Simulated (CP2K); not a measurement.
CP2K run on a (001) slab of LiCl (cut from a parent of space group no. 225; 4 atoms in the cell): self-consistent single point.

Method of the run: PBEsol, GPW, DZVP-MOLOPT-SR-GTH basis, GTH-PBE potentials (GTH_POTENTIALS) in CP2K.

The change in words: vacuum of 6 angstrom (first run: 14 Å); SURFACE_DIPOLE_CORRECTION: default → T. Reference geometry:
```
LiCl
1.0
    3.64543     0.00000     0.00000
   -3.64543     3.64543     0.00000
    0.00000     0.00000    16.57769
Cl Li
2 2
Direct
  0.00000   0.50000   0.57775
  0.00000   0.00000   0.42225
  0.00000   0.00000   0.57775
  0.00000   0.50000   0.42225
```

Reference input (self-consistent single point, DFT PBEsol, GPW, DZVP-MOLOPT-SR-GTH basis, GTH-PBE potentials (GTH_POTENTIALS)): CUTOFF = 400 Ry; REL_CUTOFF = 50 Ry; SMEAR/METHOD = FERMI_DIRAC; ELECTRONIC_TEMPERATURE = 580.23 K; KPOINTS/SCHEME = MONKHORST-PACK 4 4 1; GAMMA_CENTERED = T; XC_FUNCTIONAL = PBE:PBESOL; Cl/BASIS_SET = DZVP-MOLOPT-SR-GTH-q7; Cl/POTENTIAL = GTH-PBE-q7; Li/BASIS_SET = DZVP-MOLOPT-SR-GTH-q3; Li/POTENTIAL = GTH-PBE-q3; METHOD = GPW. This run's input differs from it in these lines:

```diff
@@ -11,2 +11,4 @@
     POTENTIAL_FILE_NAME GTH_POTENTIALS
+    SURFACE_DIPOLE_CORRECTION T
+    SURF_DIP_DIR Z
     &QS
@@ -69,3 +71,3 @@
       B -3.64543200 3.64543200 0.00000000
-      C 0.00000000 0.00000000 16.57769300
+      C 0.00000000 0.00000000 8.57769900
       PERIODIC XYZ
@@ -74,6 +76,6 @@
       SCALED
-      Cl       0.00000000     0.50000000     0.57774600
-      Cl       0.00000000     0.00000000     0.42225400
-      Li       0.00000000     0.00000000     0.57774600
-      Li       0.00000000     0.50000000     0.42225400
+      Cl       0.00000000     0.50000000     0.65025600
+      Cl       0.00000000     0.00000000     0.34974400
+      Li       0.00000000     0.00000000     0.65025600
+      Li       0.00000000     0.50000000     0.34974400
     &END COORD
```

The program printed (abridged):

```
 SCF WAVEFUNCTION OPTIMIZATION

  Step     Update method      Time    Convergence         Total energy    Change

 *******************************************************************************
 *   ___                                                                       *
 *  /   \                                                                      *
 * [ABORT]                                                                     *
 *  \___/       Dipole correction needs more vacuum space above the surface    *
 *    |                                                                        *
   [... lines left out ...]
 * / \                                                    surface_dipole.F:207 *
 *******************************************************************************

 ===== Routine Calling Stack =====

            9 calc_dipsurf_potential
            8 qs_ks_build_kohn_sham_matrix
            7 rebuild_ks_matrix
            6 qs_ks_update_qs_env
            5 scf_env_do_scf_inner_loop
            4 scf_env_do_scf
            3 qs_energies
            2 qs_forces
            1 CP2K
Abort(1) on node 0 (rank 0 in comm 0): application called MPI_Abort(MPI_COMM_WORLD, 1) - process 0
```

The program stopped with an error. 

The starting cell has typed, rounded lattice constants, without a prior relaxation at this level. The slab is cut from that crystal, and its faces are unrelaxed. Its lattice was rescaled by up to half a per cent. Values carry the incompleteness of an atom-centred basis. The potentials were made for another functional than the one used.
